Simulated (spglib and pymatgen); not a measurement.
Space group P-62m (No. 189); a = 7.8755 Å, b = 7.8755 Å, c = 3.8494 Å, α = 90.00°, β = 90.00°, γ = 120.00°

| atom | site | symmetry | x | y | z |
|---|---|---|---|---|---|
| Sm | 3g | m2m | 0.4023 | 0.4023 | 0.5000 |
| Tl | 3f | m2m | 0.0000 | 0.2662 | 0.0000 |
| Pd | 1b | -62m | 0.0000 | 0.0000 | 0.5000 |
| Pd | 2c | -6.. | 0.3333 | 0.6667 | 0.0000 |

Question: Do the factor-group analysis of the Γ-point phonons.

Answer: Point group -6m2, 9 atoms in the primitive cell, 27 modes. Γ = 2A1' + 2A2' + 7E' + A1'' + 4A2'' + 2E''. Acoustic: E' + A2''. IR active: 6E' + 3A2''. Raman active: 2A1' + 6E' + 2E''. Silent: 2A2' + A1''. (Labels as in phonopy's character tables, standard setting.)

Question: Can this crystal be polar, piezoelectric or chiral, and how many independent tensor components has it?

Answer: 
| Property | Value |
|---|---|
| Point group | -6m2 |
| Centre of inversion | no |
| Chiral (Sohncke) group | no |
| Spontaneous polarisation | forbidden |
| Dielectric tensor | 2 independent; non-zero ε11, ε22, ε33 |
| Piezoelectric tensor | 1 independent; non-zero d11, d12, d26 |
| Elastic tensor | 5 independent; non-zero C11, C12, C13, C22, C23, C33, C44, C55, C66 |

(Cartesian frame: a along x, b in the xy plane; Voigt indices.)

The structure is the DFT-relaxed one (GGA, GGA+U or r2SCAN) of Materials Project entry mp-569047. Worked out with spglib and pymatgen to 0.01 Å.
